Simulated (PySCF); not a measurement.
cyanogen (C2N2), singlet, geometry from GFN2-xTB, with bond 1-2 at 1.3 times its length; R2SCAN/pcseg-1 in PySCF.

The PySCF input:
```python
from pyscf import gto, scf, dft

mol = gto.M(
    atom='''
N     0.00000000    0.00000000   -2.17891208
C    -0.00000000   -0.00000000   -0.68909940
C     0.00000000    0.00000000    0.68909940
N     0.00000000    0.00000000    1.83510915
''',
    basis='pcseg-1',
    verbose=4,
)

mf = dft.RKS(mol)
mf.xc = 'r2scan'
mf.conv_tol_grad = 1e-7
mf.kernel()
```

Output, abridged:

```
PySCF version 2.14.0

[INPUT] verbose = 4
[INPUT] num. atoms = 4
[INPUT] num. electrons = 26
[INPUT] charge = 0
[INPUT] spin (= nelec alpha-beta = 2S) = 0
[INPUT] symmetry False subgroup None
[INPUT] Mole.unit = angstrom
[INPUT] Symbol           X                Y                Z      unit          X                Y                Z       unit  Magmom
[INPUT]  1 N      0.000000000000   0.000000000000  -2.178912080000 AA    0.000000000000   0.000000000000  -4.117547080706 Bohr   0.0
[INPUT]  2 C      0.000000000000   0.000000000000  -0.689099400000 AA    0.000000000000   0.000000000000  -1.302209138602 Bohr   0.0
[INPUT]  3 C      0.000000000000   0.000000000000   0.689099400000 AA    0.000000000000   0.000000000000   1.302209138602 Bohr   0.0
[INPUT]  4 N      0.000000000000   0.000000000000   1.835109150000 AA    0.000000000000   0.000000000000   3.467853702183 Bohr   0.0

nuclear repulsion = 71.1488275949191
number of shells = 12
number of NR pGTOs = 100
number of NR cGTOs = 56
basis = pcseg-1
ecp = {}

******** <class 'pyscf.dft.rks.RKS'> ********
method = RKS
initial guess = minao
damping factor = 0
level_shift factor = 0
DIIS = <class 'pyscf.scf.diis.CDIIS'>
diis_start_cycle = 1
diis_space = 8
diis_damp = 0
SCF conv_tol = 1e-09
SCF conv_tol_grad = 1e-07
SCF max_cycles = 50
direct_scf = True
direct_scf_tol = 1e-13
XC library pyscf.dft.libxc version 7.1.2
    S. Lehtola, C. Steigemann, M. J. T. Oliveira, and M. A. L. Marques,  SoftwareX 7, 1–5 (2018)
XC functionals = r2scan
    J. W. Furness, A. D. Kaplan, J. Ning, J. P. Perdew, and J. Sun,  J. Phys. Chem. Lett. 11, 8208–8215 (2020)
    J. W. Furness, A. D. Kaplan, J. Ning, J. P. Perdew, and J. Sun,  J. Phys. Chem. Lett. 11, 9248–9248 (2020)
    J. W. Furness, A. D. Kaplan, J. Ning, J. P. Perdew, and J. Sun,  J. Phys. Chem. Lett. 11, 8208–8215 (2020)
    J. W. Furness, A. D. Kaplan, J. Ning, J. P. Perdew, and J. Sun,  J. Phys. Chem. Lett. 11, 9248–9248 (2020)
radial grids:
    Treutler-Ahlrichs [JCP 102, 346 (1995); DOI:10.1063/1.469408] (M4) radial grids

becke partition: Becke, JCP 88, 2547 (1988); DOI:10.1063/1.454033
pruning grids: <function nwchem_prune>
grids dens level: 3
symmetrized grids: False
atomic radii adjust function: <function treutler_atomic_radii_adjust>
small_rho_cutoff = 0
Initial guess from minao.
tot grids = 56040
init E= -185.630728277539
  HOMO = -0.2853293344855  LUMO = -0.149255664893132  gap/eV = 3.70275
cycle= 1 E= -185.347713103331  delta_E= 0.283  |g|= 0.393  |ddm|=  2.6
  HOMO = -0.305409820150823  LUMO = -0.213353880623108  gap/eV = 2.50497
cycle= 2 E= -184.868264692445  delta_E= 0.479  |g|= 1.34  |ddm|= 1.55
  HOMO = -0.324814151444704  LUMO = -0.187725947257531  gap/eV = 3.73036
cycle= 3 E= -185.326819284796  delta_E= -0.459  |g|= 0.49  |ddm|= 1.27
  HOMO = -0.328260443604933  LUMO = -0.190010825059218  gap/eV = 3.76196
cycle= 4 E= -185.388483560828  delta_E= -0.0617  |g|= 0.0808  |ddm|= 0.372
  HOMO = -0.319388740906761  LUMO = -0.180999659543596  gap/eV = 3.76576
cycle= 5 E= -185.389763764644  delta_E= -0.00128  |g|= 0.0217  |ddm|= 0.0598
  HOMO = -0.322846787568743  LUMO = -0.184314559744694  gap/eV = 3.76965
cycle= 6 E= -185.389832968577  delta_E= -6.92e-05  |g|= 0.013  |ddm|= 0.0202
  HOMO = -0.322528968519263  LUMO = -0.184158933557882  gap/eV = 3.76524
cycle= 7 E= -185.389878600805  delta_E= -4.56e-05  |g|= 0.00363  |ddm|= 0.0091
  HOMO = -0.322341662550454  LUMO = -0.183991408046642  gap/eV = 3.76470
cycle= 8 E= -185.389882054347  delta_E= -3.45e-06  |g|= 0.000312  |ddm|= 0.00302
  HOMO = -0.322354855384578  LUMO = -0.184000831358149  gap/eV = 3.76480
cycle= 9 E= -185.38988208186  delta_E= -2.75e-08  |g|= 2.14e-05  |ddm|= 0.000311
  HOMO = -0.322354276572311  LUMO = -0.183999829367826  gap/eV = 3.76482
cycle= 10 E= -185.389882081944  delta_E= -8.37e-11  |g|= 9.23e-06  |ddm|= 2.37e-05
  HOMO = -0.322354271977667  LUMO = -0.183999919691967  gap/eV = 3.76481
cycle= 11 E= -185.389882081968  delta_E= -2.35e-11  |g|= 1.04e-07  |ddm|= 7.03e-06
  HOMO = -0.322354278940888  LUMO = -0.183999932076494  gap/eV = 3.76481
cycle= 12 E= -185.389882081968  delta_E= -6.82e-13  |g|= 4.3e-08  |ddm|= 1.14e-07
  HOMO = -0.322354285133017  LUMO = -0.183999934308296  gap/eV = 3.76481
Extra cycle  E= -185.389882081968  delta_E= 6.82e-13  |g|= 3.05e-07  |ddm|= 2.26e-07
converged SCF energy = -185.389882081968
```
